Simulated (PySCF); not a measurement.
Gas-phase reaction: GeH4 + GeI4 → 2 GeI2 + 2 H2

Energies from PySCF, thermal terms from the rigid-rotor harmonic-oscillator model, ideal gas at 1 bar. † marks an energy on the PBE0/def2-TZVP geometry and frequencies; other levels use their own. MP2 and CCSD(T) freeze the core. All species are closed-shell singlets. B3LYP is the form with VWN-RPA correlation. I: scalar-relativistic def2 core potential, no spin-orbit coupling. Ge: all electrons, no relativistic terms. MP2 isn't extrapolated to the basis-set limit; its ΔH°(298 K) is 153.0 kJ in def2-SVP and 156.4 kJ in def2-TZVPP. CCSD(T) isn't extrapolated to the basis-set limit. The harmonic model lacks anharmonicity and excited electronic states, which grow with temperature; levels with a mode under 35 cm⁻¹ are left out. Soft modes under 120 cm⁻¹ make the harmonic entropy rough for GeI4, GeI2.

```tsv
level	ΔE electronic, kJ	ΔH°(298 K), kJ	ΔS°(298 K), J/K	ΔG°(1600 K), kJ
B3LYP/def2-TZVP†	58	42	282	-412
BLYP/def2-TZVP†	10	-7	282	-460
CCSD(T)/def2-SVP†	142	126	282	-328
HF/def2-TZVP†	131	114	282	-339
M06-2X/def2-TZVP†	109	93	282	-361
MP2/def2-SVP†	169	153	282	-301
PBE0/def2-QZVP†	118	102	282	-352
PBE0/def2-TZVP	119	103	282	-351
```
ΔH° is lowest at BLYP/def2-TZVP† and highest at MP2/def2-SVP†. No reference value is set beside these.
